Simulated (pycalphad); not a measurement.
Computed with pycalphad from the COST 507 light-alloy database (1999), at 1 atm. The data set is of 1999 and partly superseded. Amounts are mole fractions of atoms.

Question: Give the equilibrium state of Zn-51.5Mg (at.%) at 590 K.

Answer: 
```
T = 590.00 K, P = 101325 Pa, N = 1 mol of atoms
G = -32272 J/mol, H = -1031 J/mol, S = 52.95 J/(mol K)  (SER reference)
chemical potentials (J/mol): Zn -42884, Mg -22278
phase             fraction      x(Zn)      x(Mg)
MGZN                0.9291     0.5200     0.4800
HCP_A3              0.0709     0.0260     0.9740
```

Question: Give the equilibrium state of Zn-51.5Mg (at.%) at 790 K.

Answer: liquid, fraction 0.907, with 53.3 Mg at.%; LAVES_C14, fraction 0.093, with 33.8 Mg at.%.

Database names, with the compositions (at.%) that they take in these runs: LAVES_C14: Zn 66 Mg 34; MGZN: Zn 52 Mg 48. HCP_A3 is hcp.
